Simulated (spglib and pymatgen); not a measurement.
Space group P6₃/mcm (No. 193); a = 7.526 Å, b = 7.526 Å, c = 6.047 Å, α = 90.00°, β = 90.00°, γ = 120.00°

```json
[
 {"atom": "Mo", "site": "2b", "symmetry": "-3.m", "x": "0.0000", "y": "0.0000", "z": "0.0000"},
 {"atom": "Br", "site": "6g", "symmetry": "m2m", "x": "0.2813", "y": "0.2813", "z": "0.7500"}
]
```

### Question
List all atoms of the conventional cell.

### Answer
8 atoms, in fractional coordinates:

| atom | x | y | z |
|---|---|---|---|
| Mo | 0.0000 | 0.0000 | 0.0000 |
| Mo | 0.0000 | 0.0000 | 0.5000 |
| Br | 0.0000 | 0.2813 | 0.2500 |
| Br | 0.0000 | 0.7187 | 0.7500 |
| Br | 0.2813 | 0.0000 | 0.2500 |
| Br | 0.2813 | 0.2813 | 0.7500 |
| Br | 0.7187 | 0.0000 | 0.7500 |
| Br | 0.7187 | 0.7187 | 0.2500 |

Structure: Materials Project mp-1205355, relaxed with DFT. Analysis: spglib and pymatgen, 0.01 Å.
